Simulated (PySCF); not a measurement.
Gas-phase reaction: 4 c-Si3H6 ⇌ 3 Si2H6 + 6 SiH

Computed with PySCF and rigid-rotor harmonic-oscillator thermochemistry at 1 bar. † marks an energy on the PBE0/def2-TZVP geometry and frequencies. MP2 and CCSD(T) freeze the core. Open shells (unrestricted): SiH (multiplicity 2); the rest are closed-shell singlets. Spin-orbit splitting is ignored; it lowers the true energy and changes the entropy of SiH. c-Si3H6: computed as isolated molecules; such fragments, hydroxides, amides, oligomers or adducts are transient or little studied in the gas. MP2 isn't extrapolated to the basis-set limit. CCSD(T) isn't extrapolated to the basis-set limit.

CCSD(T)/def2-SVP† gives ΔH°(298 K) = 1246 kJ.

**Question.** What do PBE0/def2-SVP†, ωB97X-V/def2-TZVP†, MP2/def2-SVP† give?

**Answer.** PBE0/def2-SVP†: 1482 kJ; ωB97X-V/def2-TZVP†: 1470 kJ; MP2/def2-SVP†: 1341 kJ. For scale, ΔH°(298 K) is 1246 kJ at this level, 1390 kJ at ωB97M-V/def2-TZVP†, and runs from 881 to 1777 kJ over the 19 levels computed.
